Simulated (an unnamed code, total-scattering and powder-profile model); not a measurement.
# What differs between two samples of CdP₃?

Space group C2/m (no. 12), a = 10.5176 Å, b = 7.6667 Å, c = 4.8440 Å, β = 90.50°.

```
site  atom       x       y       z
  4i    Cd  0.7419     1/2  0.7059
  8j     P  0.9055  0.2776  0.4035
  4i     P  0.9075     1/2  0.1139
```

The structure is made up (other elements in a known structure type) and was relaxed with DFT (PBE) in that symmetry; it need not be stable.

Simulated profile: kinematic lines, pseudo-Voigt shape with a Gaussian part from the instrument and a Lorentzian part 0.9λ/(D cos θ) + 4ε tan θ from the sample; no absorption or asymmetry.

Set-up: Cu Kα1+Kα2 X-rays, λ = 1.5406 Å (Kα1); 10° to 45° in steps of 0.013°; instrument width H² = U tan²θ + V tan θ + W with U = 0.0265, V = -0.00537, W = 0.0117 deg²; strongest peak 10000 counts, Poisson noise, background 1 % of it at low angle.

Reference scan (large, strain-free, randomly oriented crystallites), peaks as picked:

| 2θ (°) | height | FWHM (°) |
| --- | --- | --- |
| 14.296 | 24.7 | 0.115 |
| 16.859 | 43.7 | 0.119 |
| 18.311 | 24.1 | 0.118 |
| 23.242 | 100.0 | 0.199 |
| 24.878 | 5.1 | 0.092 |
| 25.097 | 18.9 | 0.137 |
| 27.997 | 0.5 | 0.143 |
| 28.814 | 52.7 | 0.146 |
| 29.715 | 5.3 | 0.149 |
| 33.514 | 43.0 | 0.156 |
| 33.764 | 33.8 | 0.120 |
| 34.403 | 7.4 | 0.309 |
| 37.100 | 4.1 | 0.159 |
| 38.831 | 0.5 | 0.208 |
| 40.014 | 9.2 | 0.208 |
| 40.825 | 31.2 | 0.209 |
| 41.135 | 2.8 | 0.115 |
| 41.625 | 17.6 | 0.178 |
| 44.208 | 10.1 | 0.189 |
| 44.640 | 3.7 | 0.187 |

Second sample, same set-up:

```csv
2θ (°),height,FWHM (°)
14.295,25.3,0.125
16.860,44.2,0.127
18.314,23.5,0.131
23.251,100.0,0.213
24.878,5.4,0.075
25.101,18.3,0.152
28.813,50.4,0.159
29.699,4.9,0.164
33.518,40.4,0.187
33.764,32.4,0.118
34.399,7.7,0.288
37.088,3.6,0.194
40.001,8.7,0.254
40.838,30.7,0.224
41.631,16.1,0.194
44.211,9.0,0.213
44.636,3.3,0.181
```

Picked widths are read at half the prominence, so those of peaks with close neighbours or at the end of the range are artefacts.

With this source every line has a Kα2 partner of half the height 0.285° tan θ higher; where the pair is resolved both are picked and the widths read narrow. Widths of the Kα1 components of isolated lines, as a doublet fit would give them without noise (reference, second sample): 110 0.107° and 0.115°, 200 0.107° and 0.116°, 001 0.107° and 0.117°, 220 0.110° and 0.126°, 021 0.110° and 0.127°, 002 0.114° and 0.135°, 420 0.116° and 0.141°.

**Question.** What is different about the second sample, and by how much?

The peaks are wider. Take the Kα1 widths H, against H₀ of the reference:

| hkl | 2θ (°) | H (°) | H₀ (°) | β cos θ (10⁻³) | 4 sin θ |
| --- | --- | --- | --- | --- | --- |
| 110 | 14.28 | 0.115 | 0.107 | 0.258 | 0.497 |
| 200 | 16.85 | 0.116 | 0.107 | 0.302 | 0.586 |
| 001 | 18.30 | 0.117 | 0.107 | 0.330 | 0.636 |
| 220 | 28.80 | 0.126 | 0.110 | 0.510 | 0.995 |
| 021 | 29.70 | 0.127 | 0.110 | 0.523 | 1.025 |
| 002 | 37.09 | 0.135 | 0.114 | 0.652 | 1.272 |
| 420 | 41.62 | 0.141 | 0.116 | 0.727 | 1.421 |

With β = H − H₀²/H in radians, a Williamson–Hall line β cos θ = 0.9λ/D + 4ε sin θ has intercept 0.005×10⁻³ and slope 0.508×10⁻³, so no size broadening shows and ε ≈ 0.0005.

The simulation used microstrain 0.0005.

The run (unnamed code, cell relaxation, PBE, CdP3, 8 atoms, k-mesh 5×5×7, cutoff 420 eV) took 75 s on 4 threads of Intel Xeon Platinum 8581C at 2.10GHz (Emerald Rapids), shared host.

[Logs are printed without paths, hosts, clocks, repeated set-up lines and the standing remarks that a program may print on its own settings, such as how far it seeks lower states.]

[A formula made up here can match a known compound.]
